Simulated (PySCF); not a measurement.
Gas-phase reaction: 2 AlCl2OH ⇌ AlCl + AlCl3 + 2 H + O2

Energies from PySCF (xtb for GFN2), thermal terms from the rigid-rotor harmonic-oscillator model, ideal gas at 1 bar. † marks an energy on the PBE0/def2-TZVP geometry and frequencies; other levels use their own. Open shells (unrestricted): H (multiplicity 2), O2 (multiplicity 3); the rest are closed-shell singlets. GFN2 has no spin-polarisation term. AlCl2OH: computed as isolated molecules; such fragments, hydroxides, amides, oligomers or adducts are transient or little studied in the gas. The harmonic model lacks anharmonicity and excited electronic states, which grow with temperature; levels with a mode under 35 cm⁻¹ are left out. Warning, point group unlike the PBE0 one: AlCl2OH (GFN2-xTB).

| level | ΔE electronic, kJ | ΔH°(298 K), kJ | ΔS°(298 K), J/K | ΔG°(600 K), kJ |
|---|---|---|---|---|
| GFN2-xTB | 1693 | 1646 | 327 | 1450 |
| HF/def2-TZVP† | 1096 | 1045 | 329 | 846 |
| PBE/def2-SVP | 1153 | 1104 | 327 | 907 |
| r2SCAN/def2-TZVP† | 1248 | 1197 | 329 | 998 |
| ωB97X-V/def2-TZVP† | 1247 | 1196 | 329 | 996 |
ΔH° is lowest at HF/def2-TZVP† and highest at GFN2-xTB. No reference value is set beside these.
